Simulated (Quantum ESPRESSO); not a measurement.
# SiC(10-10), H on both faces: a series in the number of layers, part 3 of 11

What law, if any, do the results for SiC(10-10), H on both faces follow against the number of layers?

Quantum ESPRESSO 7.5; plane-wave DFT, PBE, GBRV ultrasoft pseudopotentials.

So far. Step 2 (Variable-cell relaxation of the reference):  The last row is no step: it is a fresh SCF in the final cell with a new plane-wave basis, -0 meV from the row before.

### 4. Relaxation with pw.x, 2 layers

What the set-up leaves free in this member is relaxed.

System of this step: SiC(10-10), H on both faces, 2 layers. The cell holds 12 atoms: 4 H, 4 Si and 4 C. Cell: a = 3.091 Å, b = 5.073 Å, c = 22.346 Å, α = 90.0°, β = 90.0°, γ = 90.0°. It derives from SiC. Vacuum lies along c.

m0.relax.in reads:

```
&control
  prefix = 'm0.relax'
  outdir = './out'
  pseudo_dir = './pseudo'
  nstep = 80
  forc_conv_thr = 0.0006
  calculation = 'relax'
/
&system
  ibrav = 0
  nat = 12
  ntyp = 3
  ecutwfc = 40
  ecutrho = 200
  occupations = 'smearing'
  smearing = 'fd'
  degauss = 0.002
/
&electrons
  conv_thr = 1e-08
  mixing_beta = 0.4
  electron_maxstep = 120
  mixing_mode = 'plain'
/
&ions
/
ATOMIC_SPECIES
  H   1.0080  h_pbe_v1.4.uspp.F.UPF
  Si  28.0850  si_pbe_v1.uspp.F.UPF
  C   12.0110  c_pbe_v1.2.uspp.F.UPF
CELL_PARAMETERS angstrom
  3.09138715100000 0.00000000000000 0.00000000000000
  0.00000000000000 5.07286053700000 0.00000000000000
  0.00000000000000 0.00000000000000 22.34554347828724
ATOMIC_POSITIONS crystal
  H   0.500000000000 0.402943906900 0.358127500981
  H   0.500000000000 0.948947499500 0.372891671044
  Si  0.500000000000 0.500000000000 0.420137015245
  C   0.500000000000 0.875000000000 0.420137015245
  Si  0.000000000000 0.000000000000 0.460068507610
  C   0.000000000000 0.375000000000 0.460068507610
  Si  0.000000000000 0.500000000000 0.539931492390
  C   0.000000000000 0.875000000000 0.539931492390
  Si  0.500000000000 0.000000000000 0.579862984755
  C   0.500000000000 0.375000000000 0.579862984755
  H   0.500000000000 0.448947499500 0.627108328956
  H   0.500000000000 0.902943906900 0.641872499019
K_POINTS automatic
  8 4 1 0 0 0
```

Launch:

```sh
> OMP_NUM_THREADS=1 mpirun -n 4 pw.x -nk 2 -in m0.relax.in > m0.relax.out
```

Log:

```text
[banner, memory and clock lines left out]
Program PWSCF v.7.5 starts

          URL

     Message from routine setup:
     using ibrav=0 with symmetry is DISCOURAGED, use correct ibrav instead

     bravais-lattice index     =            0
     lattice parameter (alat)  =       5.8419  a.u.
     unit-cell volume          =    2364.7969 (a.u.)^3
     number of atoms/cell      =           12
     number of atomic types    =            3
     number of electrons       =        36.00
     number of Kohn-Sham states=           22
     kinetic-energy cutoff     =      40.0000  Ry
     charge density cutoff     =     200.0000  Ry
     scf convergence threshold =      1.0E-08
     mixing beta               =       0.4000
     number of iterations used =            8  plain     mixing
     energy convergence thresh.=      1.0E-04
     force convergence thresh. =      6.0E-04
     Exchange-correlation= SLA  PW   PBE  PBE
                           (   1   4   3   4   0   0   0)
     nstep                     =           80

     celldm(1)=   5.841875  celldm(2)=   0.000000  celldm(3)=   0.000000
     celldm(4)=   0.000000  celldm(5)=   0.000000  celldm(6)=   0.000000

     crystal axes: (cart. coord. in units of alat)
               a(1) = (   1.000000   0.000000   0.000000 )
               a(2) = (   0.000000   1.640966   0.000000 )
               a(3) = (   0.000000   0.000000   7.228323 )

     reciprocal axes: (cart. coord. in units 2 pi/alat)
               b(1) = (  1.000000  0.000000  0.000000 )
               b(2) = (  0.000000  0.609397  0.000000 )
               b(3) = (  0.000000  0.000000  0.138345 )

     PseudoPot. # 1 for H  read from file:
     ./pseudo/h_pbe_v1.4.uspp.F.UPF
     Pseudo is Ultrasoft, Zval =  1.0
     Generated by new atomic code, or converted to UPF format
     Using radial grid of  615 points,  2 beta functions with:
                l(1) =   0
                l(2) =   0
     Q(r) pseudized with  8 coefficients,  rinner =    0.700

     PseudoPot. # 2 for Si read from file:
     ./pseudo/si_pbe_v1.uspp.F.UPF
     Pseudo is Ultrasoft + core correction, Zval =  4.0
     Generated by new atomic code, or converted to UPF format
     Using radial grid of  899 points,  6 beta functions with:
                l(1) =   0
                l(2) =   0
                l(3) =   1
                l(4) =   1
                l(5) =   2
                l(6) =   2
     Q(r) pseudized with  8 coefficients,  rinner =    0.900   0.900   0.900
                                                       0.900   0.900

     PseudoPot. # 3 for C  read from file:
     ./pseudo/c_pbe_v1.2.uspp.F.UPF
     Pseudo is Ultrasoft + core correction, Zval =  4.0
     Generated by new atomic code, or converted to UPF format
     Using radial grid of  721 points,  4 beta functions with:
                l(1) =   0
                l(2) =   0
                l(3) =   1
                l(4) =   1
     Q(r) pseudized with  8 coefficients,  rinner =    1.100   1.100   1.100

     atomic species   valence    mass     pseudopotential
     H                 1.00     1.00800     H ( 1.00)
     Si                4.00    28.08500     Si( 1.00)
     C                 4.00    12.01100     C ( 1.00)

      4 Sym. Ops. (no inversion) found ( 2 have fractional translation)

   Cartesian axes

     site n.     atom                  positions (alat units)
         1        H      tau(   1) = (   0.5000000   0.6612172   2.5886611  )
         2        H      tau(   2) = (   0.5000000   1.5571904   2.6953813  )
         3        Si     tau(   3) = (   0.5000000   0.8204829   3.0368859  )
         4        C      tau(   4) = (   0.5000000   1.4358451   3.0368859  )
         5        Si     tau(   5) = (   0.0000000   0.0000000   3.3255236  )
         6        C      tau(   6) = (   0.0000000   0.6153622   3.3255236  )
         7        Si     tau(   7) = (   0.0000000   0.8204829   3.9027990  )
         8        C      tau(   8) = (   0.0000000   1.4358451   3.9027990  )
         9        Si     tau(   9) = (   0.5000000   0.0000000   4.1914367  )
        10        C      tau(  10) = (   0.5000000   0.6153622   4.1914367  )
        11        H      tau(  11) = (   0.5000000   0.7367075   4.5329413  )
        12        H      tau(  12) = (   0.5000000   1.4817001   4.6396615  )

     number of k points=    15  Fermi-Dirac smearing, width (Ry)=  0.0020
                       cart. coord. in units 2pi/alat
        k(    1) = (   0.0000000   0.0000000   0.0000000), wk =   0.0625000
        k(    2) = (   0.0000000   0.1523493   0.0000000), wk =   0.1250000
        k(    3) = (   0.0000000  -0.3046986   0.0000000), wk =   0.0625000
        k(    4) = (   0.1250000   0.0000000   0.0000000), wk =   0.1250000
        k(    5) = (   0.1250000   0.1523493   0.0000000), wk =   0.2500000
        k(    6) = (   0.1250000  -0.3046986   0.0000000), wk =   0.1250000
        k(    7) = (   0.2500000   0.0000000   0.0000000), wk =   0.1250000
        k(    8) = (   0.2500000   0.1523493   0.0000000), wk =   0.2500000
        k(    9) = (   0.2500000  -0.3046986   0.0000000), wk =   0.1250000
        k(   10) = (   0.3750000   0.0000000   0.0000000), wk =   0.1250000
        k(   11) = (   0.3750000   0.1523493   0.0000000), wk =   0.2500000
        k(   12) = (   0.3750000  -0.3046986   0.0000000), wk =   0.1250000
        k(   13) = (  -0.5000000   0.0000000   0.0000000), wk =   0.0625000
        k(   14) = (  -0.5000000   0.1523493   0.0000000), wk =   0.1250000
        k(   15) = (  -0.5000000  -0.3046986   0.0000000), wk =   0.0625000

     Dense  grid:   112871 G-vectors     FFT dimensions: (  27,  48, 192)

     Smooth grid:    80859 G-vectors     FFT dimensions: (  24,  40, 180)

     Initial potential from superposition of free atoms

     starting charge      35.9971, renormalised to      36.0000

     negative rho (up, down):  1.146E-03 0.000E+00
     Starting wfcs are   36 randomized atomic wfcs

     per-process dynamical memory:    63.3 Mb

     Self-consistent Calculation

     iteration #  1     ecut=    40.00 Ry     beta= 0.40
     Davidson diagonalization with overlap
     ethr =  1.00E-02,  avg # of iterations =  2.9

     negative rho (up, down):  1.008E-03 0.000E+00

     total energy              =     -88.82880347 Ry
     estimated scf accuracy    <       2.03784505 Ry

     iteration #  2     ecut=    40.00 Ry     beta= 0.40
     Davidson diagonalization with overlap
     ethr =  5.66E-03,  avg # of iterations =  2.0

     negative rho (up, down):  1.121E-03 0.000E+00

     total energy              =     -89.12654956 Ry
[...]
iteration #  3     ecut=    40.00 Ry     beta= 0.40
     Davidson diagonalization with overlap
     ethr =  3.73E-09,  avg # of iterations =  1.7

     negative rho (up, down):  1.414E-03 0.000E+00

     total energy              =     -89.13903194 Ry
     estimated scf accuracy    <       0.00000019 Ry

     iteration #  4     ecut=    40.00 Ry     beta= 0.40
     Davidson diagonalization with overlap
     ethr =  5.14E-10,  avg # of iterations =  2.0

     negative rho (up, down):  1.414E-03 0.000E+00

     total energy              =     -89.13903197 Ry
     estimated scf accuracy    <       0.00000002 Ry

     iteration #  5     ecut=    40.00 Ry     beta= 0.40
     Davidson diagonalization with overlap
     ethr =  4.75E-11,  avg # of iterations =  2.7

     negative rho (up, down):  1.414E-03 0.000E+00

     total energy              =     -89.13903197 Ry
     estimated scf accuracy    <          2.5E-09 Ry

     iteration #  6     ecut=    40.00 Ry     beta= 0.40
     Davidson diagonalization with overlap
     ethr =  7.07E-12,  avg # of iterations =  3.7

     negative rho (up, down):  1.414E-03 0.000E+00

     total energy              =     -89.13903197 Ry
     estimated scf accuracy    <          2.3E-10 Ry

     iteration #  7     ecut=    40.00 Ry     beta= 0.40
     Davidson diagonalization with overlap
     ethr =  6.49E-13,  avg # of iterations =  3.5

     negative rho (up, down):  1.414E-03 0.000E+00

     End of self-consistent calculation

          k = 0.0000 0.0000 0.0000 ( 10081 PWs)   bands (ev):

   -16.1791 -14.6820 -12.8416 -12.2551  -9.3749  -9.2326  -7.4693  -7.4612
    -6.7025  -5.0616  -4.1314  -3.9589  -3.4139  -3.0709  -2.1887  -2.1360
    -1.8597  -1.4390   2.0544   2.5422   2.8473   3.2118

          k = 0.0000 0.1523 0.0000 ( 10087 PWs)   bands (ev):

   -15.8879 -14.4468 -13.7151 -12.7252  -9.3882  -8.3115  -7.7961  -6.5090
    -6.4070  -5.3186  -3.9094  -3.8236  -3.1875  -2.8811  -2.6533  -2.5271
    -2.3924  -1.7388   2.2425   2.3319   2.9516   3.1131

          k = 0.0000-0.3047 0.0000 ( 10048 PWs)   bands (ev):

   -15.0481 -15.0481 -13.6533 -13.6533  -8.9068  -8.9068  -6.7022  -6.7022
    -4.9361  -4.9361  -3.9539  -3.9539  -3.3008  -3.3008  -3.1531  -3.1531
    -2.3567  -2.3567   2.6408   2.6408   3.4602   3.4602

          k = 0.1250 0.0000 0.0000 ( 10072 PWs)   bands (ev):

   -15.9837 -14.5046 -12.6872 -12.1793  -9.2070  -9.0570  -7.3919  -7.3276
    -6.6156  -5.4737  -4.7324  -4.1356  -3.9789  -3.4380  -2.9632  -2.1656
    -2.1294  -1.9615   2.6926   2.9522   3.0357   3.3531

          k = 0.1250 0.1523 0.0000 ( 10074 PWs)   bands (ev):

   -15.6944 -14.2753 -13.5391 -12.6104  -9.2486  -8.2294  -7.6998  -6.4158
    -6.4139  -5.3718  -4.7259  -3.9191  -3.8586  -3.6070  -2.9335  -2.8638
    -2.3785  -2.2337   2.7044   3.0895   3.2689   3.5316

          k = 0.1250-0.3047 0.0000 ( 10062 PWs)   bands (ev):

   -14.8620 -14.8620 -13.4944 -13.4944  -8.8092  -8.8092  -6.7237  -6.7237
    -4.9409  -4.9409  -4.4916  -4.4916  -3.5148  -3.5148  -3.3021  -3.3021
    -3.0029  -3.0029   3.2752   3.2752   3.7249   3.7249

          k = 0.2500 0.0000 0.0000 ( 10134 PWs)   bands (ev):

   -15.4093 -13.9965 -12.2674 -12.0736  -8.7729  -8.6026  -7.3424  -7.3292
    -6.5900  -6.4375  -5.5733  -5.0844  -4.3215  -4.2331  -3.8075  -3.2694
    -2.4717  -2.3396   2.1381   2.7655   3.5406   4.0688

          k = 0.2500 0.1523 0.0000 ( 10098 PWs)   bands (ev):

   -15.1269 -13.7897 -13.0368 -12.3588  -8.9524  -8.1665  -7.6249  -7.1020
    -6.2443  -5.7261  -5.3148  -5.1229  -4.8242  -4.2128  -3.6258  -3.2214
    -2.6386  -2.5311   2.8239   3.0304   3.8304   4.0812

          k = 0.2500-0.3047 0.0000 ( 10092 PWs)   bands (ev):

   -14.3217 -14.3217 -13.0620 -13.0620  -8.6923  -8.6923  -7.1393  -7.1393
    -5.9253  -5.9253  -4.8364  -4.8364  -3.9756  -3.9756  -3.4646  -3.4646
    -3.2762  -3.2762   3.3228   3.3228   3.6411   3.6411

          k = 0.3750 0.0000 0.0000 ( 10122 PWs)   bands (ev):

   -14.5044 -13.2721 -12.3759 -11.7887  -8.5643  -8.5247  -7.6314  -7.4111
    -7.0480  -6.0890  -5.9689  -5.7071  -4.9646  -4.8546  -4.4744  -3.6962
    -3.1827  -2.8090   2.0782   2.5888   2.9648   4.2917

          k = 0.3750 0.1523 0.0000 ( 10145 PWs)   bands (ev):

   -14.2386 -13.1255 -12.3810 -12.3339  -9.0030  -8.6466  -8.3146  -7.4927
    -6.5411  -6.0327  -5.7476  -4.9527  -4.9376  -4.6478  -3.7814  -3.7616
    -3.2120  -2.8664   2.6543   2.6990   3.2314   3.7339

          k = 0.3750-0.3047 0.0000 ( 10130 PWs)   bands (ev):

   -13.5073 -13.5073 -12.5805 -12.5805  -9.1352  -9.1352  -8.0894  -8.0894
    -6.4262  -6.4262  -4.8740  -4.8740  -4.0619  -4.0619  -3.6748  -3.6748
    -3.1509  -3.1509   2.8512   2.8512   3.1910   3.1910

          k =-0.5000 0.0000 0.0000 ( 10192 PWs)   bands (ev):

   -13.5669 -13.1586 -12.8018 -11.6507  -8.5693  -8.5539  -8.3069  -6.7723
    -6.6717  -6.6384  -5.9802  -5.5999  -5.4584  -5.2021  -4.3299  -4.1464
    -3.3731  -3.1766   2.3529   2.4798   2.8154   3.8424

          k =-0.5000 0.1523 0.0000 ( 10092 PWs)   bands (ev):

   -13.3177 -13.0113 -12.7365 -11.9062  -9.0310  -9.0031  -8.9946  -7.6556
    -6.7039  -5.9466  -5.3500  -5.3203  -4.7459  -4.4410  -4.2107  -3.6944
    -3.4909  -3.3003   2.6730   2.6932   3.0428   3.1100

          k =-0.5000-0.3047 0.0000 ( 10124 PWs)   bands (ev):

   -12.7537 -12.7537 -12.6456 -12.6456  -9.4589  -9.4589  -8.7387  -8.7387
    -6.2957  -6.2957  -4.6415  -4.6415  -4.5730  -4.5730  -3.4432  -3.4432
    -3.1596  -3.1596   2.7318   2.7318   2.9273   2.9273

     the Fermi energy is    -0.6899 ev

!    total energy              =     -89.13903197 Ry
     estimated scf accuracy    <          4.5E-11 Ry
     smearing contrib. (-TS)   =      -0.00000000 Ry
     internal energy E=F+TS    =     -89.13903197 Ry

     The total energy is F=E-TS. E is the sum of the following terms:
     one-electron contribution =   -1089.98775181 Ry
     hartree contribution      =     553.57179771 Ry
     xc contribution           =     -35.16180262 Ry
     ewald contribution        =     482.43872476 Ry

     convergence has been achieved in   7 iterations

     negative rho (up, down):  1.414E-03 0.000E+00

     Forces acting on atoms (cartesian axes, Ry/au):

     atom    1 type  1   force =     0.00000000    0.00091002   -0.00099369
     atom    2 type  1   force =     0.00000000    0.00039202   -0.00015675
     atom    3 type  2   force =     0.00000000   -0.00143940   -0.00069022
     atom    4 type  3   force =     0.00000000   -0.00059110   -0.00022690
     atom    5 type  2   force =     0.00000000    0.00050500   -0.00002917
     atom    6 type  3   force =     0.00000000    0.00022346    0.00047931
     atom    7 type  2   force =     0.00000000    0.00050500    0.00002917
     atom    8 type  3   force =     0.00000000    0.00022346   -0.00047931
     atom    9 type  2   force =     0.00000000   -0.00143940    0.00069022
     atom   10 type  3   force =    -0.00000000   -0.00059110    0.00022690
     atom   11 type  1   force =     0.00000000    0.00039202    0.00015675
     atom   12 type  1   force =     0.00000000    0.00091002    0.00099369

     Total force =     0.003310     Total SCF correction =     0.000016
     Energy error            =      1.7E-05 Ry
     Gradient error          =      1.4E-03 Ry/Bohr

     number of scf cycles    =  11
     number of bfgs steps    =  10

     energy             old  =     -89.1390151979 Ry
     energy             new  =     -89.1390319692 Ry

     CASE: energy            _new < energy            _old

     new trust radius        =       0.0067632923 bohr
     new conv_thr            =            1.0E-10 Ry

ATOMIC_POSITIONS (crystal)
H                0.5000000000        0.4102512467        0.3574149749
H                0.5000000000        0.9430337629        0.3748570793
Si               0.5000000000        0.5012908484        0.4213967992
C                0.5000000000        0.8731602411        0.4217467366
Si               0.0000000000        0.0002054782        0.45994
```

Elapsed: 3.9 min, on 4 MPI ranks of Arm Neoverse V1, shared host; peak memory 0.76 GiB; 16 min of CPU time.

The steps of the relaxation:

```
step  energy less that of the first step (eV)  largest force (eV/Å)
   1                                   0.0000                0.8218
   2                                  -0.0325                0.2314
   3                                  -0.0398                0.1694
   4                                  -0.0440                0.1240
   5                                  -0.0467                0.1225
   6                                  -0.0491                0.1047
   7                                  -0.0508                0.0928
   8                                  -0.0520                0.0525
   9                                  -0.0525                0.0487
  10                                  -0.0527                0.0439
  11                                  -0.0529                0.0410
  12                                  -0.0531                0.0461
  13                                  -0.0534                0.0391
  14                                  -0.0536                0.0162
```

The atoms that moved most (Å):

```
atom     dx      dy      dz  length
  H2  0.000  -0.030   0.045   0.054
 H11  0.000  -0.030  -0.045   0.054
  H1  0.000   0.046  -0.023   0.051
 H12  0.000   0.046   0.023   0.051
  C4  0.000  -0.011   0.036   0.038
 C10  0.000  -0.011  -0.036   0.038
 Si9  0.000   0.004  -0.025   0.026
 Si3  0.000   0.004   0.025   0.026
```

The relaxation lowers the energy by 4 meV an atom.

Read from the output:

```
free energy  : -1212.7990 eV
Fermi energy : -0.6903 eV
```

[end of part 3 of 11]

[Logs are printed without paths, hosts, clocks, repeated set-up lines and the standing remarks that a program may print on its own settings, such as how far it seeks lower states.]

[Hosts, paths, dates, database ids (printed as entryN), source tags and the programs' standing remarks are cut or masked in the printed files.]

[Maps of the electrostatic potential energy from the unnamed code leave out the sawtooth potential of an applied field or a dipole correction, so their vacuum need not be flat; planar profiles and work functions include it.]
